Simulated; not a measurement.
Defect migration in Nb2SnC (P6_3/mmc): Sn vacancy, neutral cell. The step: one Sn atom jumps into the vacancy from a nearby Sn site; the atom moves 3.01 Å along (-0.92, 0.00, 0.00) of the unit cell; the moving atom starts with neighbours 2 Nb at 2.96, 2 Nb at 2.99, 2 Nb at 3.03; Sn at 3.12, Sn at 3.16, Sn at 3.32, Sn at 3.34, Sn at 3.52 Å and ends with 2 Nb at 2.96, 2 Nb at 3.00, 2 Nb at 3.03; Sn at 3.12, Sn at 3.16, Sn at 3.32, Sn at 3.34, Sn at 3.52 Å. DFT values are from the program (plane-wave PAW, 420 eV unless said) in a cell of 72 host sites, spin-restricted, static, with no finite-size correction. Forms of the defect that were not tried may lie lower. For the PBE band: the saddle point's order was not checked, and it lies on a symmetry element of the cell, where a band can be held.

| Level | Forward barrier (eV) | Cost of the band or of the saddle's single point |
|---|---|---|
| CHGNet universal potential (has no charge state), its own band | 0.27 | - |
| PBE, a 2×2×1 k-point mesh through Γ, band relaxed | 0.84 | roughly 26 core-minutes |
| PBE, a 3×3×2 k-point mesh shifted by half a step along c, same geometries | 0.78 | about 5 core-minutes (a rough figure) |
| r2SCAN at 500 eV, a 2×2×1 k-point mesh through Γ, same geometries | [?] | about 2.4 core-minutes (a rough figure) |

**Question.** Fill in the missing entries.

**Answer.** 
- r2SCAN at 500 eV, a 2×2×1 k-point mesh through Γ, same geometries, Forward barrier (eV): 0.81

The program is a first-principles code.
